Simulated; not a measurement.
Relaxation path of [Zr(OH)4]+ (intended: bonds 4 H–O, 4 O–Zr) (torsions set: O2-Zr1-O4-H5 = 0 deg, O2-Zr1-O6-H7 = 120 deg). Calculation: PBE/def2-TZVP with def2 ECPs, unrestricted.

```xyz
9

Zr    -0.0163    -0.1076    -0.0674
O      1.5859    -0.2904    -1.0564
H      2.2579     0.4055    -1.0924
O      0.3350     0.2050     1.7581
H      1.2444     0.2528     2.0747
O     -0.7697     1.5036    -0.7103
H     -1.6470     1.4553    -1.1183
O     -1.2855    -1.4955    -0.2719
H     -1.7046    -1.9286     0.4841
```
Charge +1, spin multiplicity 2.

Energy above the end point at the optimiser's evaluations (trial steps that it rejected included):

```csv
evaluation,kcal/mol
1,25.73
2,10.46
4,2.77
5,1.11
6,1.96
8,0.49
9,0.08
11,0.01
12,0.00
13,0.00
15,0.00
16,0.00
```

Distances along the way (Å):

```tsv
evaluation	Zr1–O4	Zr1–O6	Zr1–O8
1	1.89	1.89	1.89
4	1.97	1.97	1.94
7	1.96	1.94	1.95
10	1.94	1.94	1.95
13	1.95	1.95	1.95
16	1.95	1.95	1.95
```

Outcome: the intended bonds are there; minimum (D2d). Spin–orbit coupling is left out, which matters for heavy atoms. The multiplicity was held at 2; other spin states were not compared, and one may lie lower. <S²> = 0.76.
